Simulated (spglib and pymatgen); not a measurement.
Ce3Pt4 in R-3

Space group R-3, hexagonal axes (No. 148); a = 13.685 Å, b = 13.685 Å, c = 5.753 Å, α = 90.00°, β = 90.00°, γ = 120.00°

```
atom  site  symmetry       x       y       z
----  ----  --------  ------  ------  ------
Ce     18f         1  0.0430  0.2090  0.2410
Pt      3a       -3.  0.0000  0.0000  0.0000
Pt      3b       -3.  0.0000  0.0000  0.5000
Pt     18f         1  0.3902  0.1124  0.0552
```

### Question
Expand the sites to the full conventional cell.

### Answer
42 atoms, in fractional coordinates:

```
atom       x       y       z
----  ------  ------  ------
Ce    0.0430  0.2090  0.2410
Ce    0.1243  0.5007  0.9077
Ce    0.1660  0.9570  0.2410
Ce    0.1673  0.7097  0.4257
Ce    0.2090  0.1660  0.7590
Ce    0.2903  0.4577  0.4257
Ce    0.3763  0.8757  0.9077
Ce    0.4577  0.1673  0.5743
Ce    0.4993  0.6237  0.9077
Ce    0.5007  0.3763  0.0923
Ce    0.5423  0.8327  0.4257
Ce    0.6237  0.1243  0.0923
Ce    0.7097  0.5423  0.5743
Ce    0.7910  0.8340  0.2410
Ce    0.8327  0.2903  0.5743
Ce    0.8340  0.0430  0.7590
Ce    0.8757  0.4993  0.0923
Ce    0.9570  0.7910  0.7590
Pt    0.0000  0.0000  0.0000
Pt    0.3333  0.6667  0.6667
Pt    0.6667  0.3333  0.3333
Pt    0.0000  0.0000  0.5000
Pt    0.3333  0.6667  0.1667
Pt    0.6667  0.3333  0.8333
Pt    0.0555  0.2765  0.7219
Pt    0.0569  0.4457  0.3885
Pt    0.1124  0.7222  0.9448
Pt    0.2209  0.9445  0.7219
Pt    0.2765  0.2209  0.2781
Pt    0.2778  0.3902  0.9448
Pt    0.3889  0.9431  0.3885
Pt    0.3902  0.1124  0.0552
Pt    0.4457  0.3889  0.6115
Pt    0.5543  0.6111  0.3885
Pt    0.6098  0.8876  0.9448
Pt    0.6111  0.0569  0.6115
Pt    0.7222  0.6098  0.0552
Pt    0.7235  0.7791  0.7219
Pt    0.7791  0.0555  0.2781
Pt    0.8876  0.2778  0.0552
Pt    0.9431  0.5543  0.6115
Pt    0.9445  0.7235  0.2781
```

Coordinates from mp-1104294 of the Materials Project (computed, not measured). Worked out with spglib and pymatgen to 0.01 Å.
